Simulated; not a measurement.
Input and output of a self-consistent single point for ZnS (R3m, 2 atoms in the cell) (unnamed code).

Method of the run: PBE (plane waves, PAW; the unnamed code).

```
ZnS
1.0
    0.00000     2.71853     2.71853
    2.71853     0.00000     2.71853
    2.71853     2.71853     0.00000
Zn S
1 1
Direct
  0.00531   0.00531   0.00531
  0.25000   0.25000   0.25000
```

Reference input (self-consistent single point, DFT, PBE, plane waves, default PAW files): basis.ecutwfc = 420 eV; kpoints.mp_grid.grid = 8 8 8; hamiltonian.xc = pbe; hamiltonian.pseudopotentials = {kind: paw} (the program's default PAW files); scf.occupations.method = fermi_dirac; scf.occupations.width = 0.02 eV. This run's input differs from it in these lines:

Input for the unnamed code:
```diff
@@ -9,3 +9,3 @@
 basis:
-  ecutwfc: 420.0 eV
+  ecutwfc: 630.0 eV
 kpoints:
```

Output (repeated stretches shortened):

```
SCF iter   1: F=—  HF=-4222.730118 eV  |F-HF|=—  |Δ(HF+E_count)|=         —  Δρ=7.02e-4  dr2=2.73e-4  ethr=1.77e-3  ⟨swp⟩=6.0  Hψ=5783  notcnv=0
all-band conjugate gradients solve this SCF's bands
preconditioner: auto → none
SCF iter   2: F=—  HF=-4222.729932 eV  |F-HF|=—  |Δ(HF+E_count)|=   1.86e-4  Δρ=2.25e-4  dr2=6.39e-6  ethr=1.52e-6  ⟨swp⟩=3.0  Hψ=2283  notcnv=0
SCF iter   3: F=—  HF=-4222.729957 eV  |F-HF|=—  |Δ(HF+E_count)|=   2.51e-5  Δρ=3.11e-4  dr2=2.15e-5  ethr=3.55e-8  ⟨swp⟩=3.1  Hψ=1783  notcnv=0
SCF iter   4: F=—  HF=-4222.729959 eV  |F-HF|=—  |Δ(HF+E_count)|=   2.01e-6  Δρ=5.51e-5  dr2=3.93e-7  ethr=3.55e-8  ⟨swp⟩=2.0  Hψ=1365  notcnv=0
iter 5 did not close the SCF: its close was put off for the readings that it lacked (scf_convergence_deferred on its scf_iter line)
SCF iter   5: F=-4222.729963 eV  HF=-4222.729963 eV  |F-HF|=1.49e-7  |Δ(HF+E_count)|=   3.24e-6  Δρ=1.17e-5  dr2=2.55e-8  ethr=2.18e-9  ⟨swp⟩=2.0  Hψ=1430  notcnv=0
SCF iter   6: F=-4222.729963 eV  HF=-4222.729963 eV  |F-HF|=8.70e-10  |Δ(HF+E_count)|=   1.65e-7  Δρ=3.24e-6  dr2=1.95e-9  ethr=1.42e-10  ⟨swp⟩=3.0  Hψ=3605  notcnv=0
SCF 1 converged in 6 iterations: F = -4222.729963 eV  dr2 = 1.95e-9
Free energy (F): -4222.729963 eV
Internal energy: -4222.729963 eV  (E = F + TS)
E sigma→0 (E₀):  -4222.729963 eV
Fermi energy:    6.586155 eV
--- Forces (eV/Å), atoms counted from 1 ---
  atom   1  Zn    -0.17556795    -0.17556795    -0.17556795
  atom   2  S      0.17556648     0.17556648     0.17556648
--- Stress (GPa, compression-positive) ---
        0.328852       0.649314       0.649314
        0.649314       0.328852       0.649314
        0.649314       0.649314       0.328852
  P = ⅓ Tr σ = 0.3289 GPa (3.289 kbar)
  The stress holds the Pulay correction. Without it, at fixed plane waves, as pw.x and ABINIT print it: P = 0.3274 GPa
```

The run converged in 6 iterations. Against the reference run the free energy falls by 1.6 meV/atom, the pressure hardly changes (0.34 to 0.33 GPa), the largest force stays at 0.304 eV/Å and the gap on the mesh moves little (2.006 to 2.008 eV). The full log also holds: “iter 5 did not close the SCF: its close was put off for the readings that it lacked (scf_convergence_deferred on its scf_iter line)”.

The starting cell has typed, rounded lattice constants, without a prior relaxation at this level. Its lattice was rescaled by up to half a per cent. One atom was moved a little off its site on purpose. The unnamed code's pressure includes its estimate of the finite-basis (Pulay) stress.
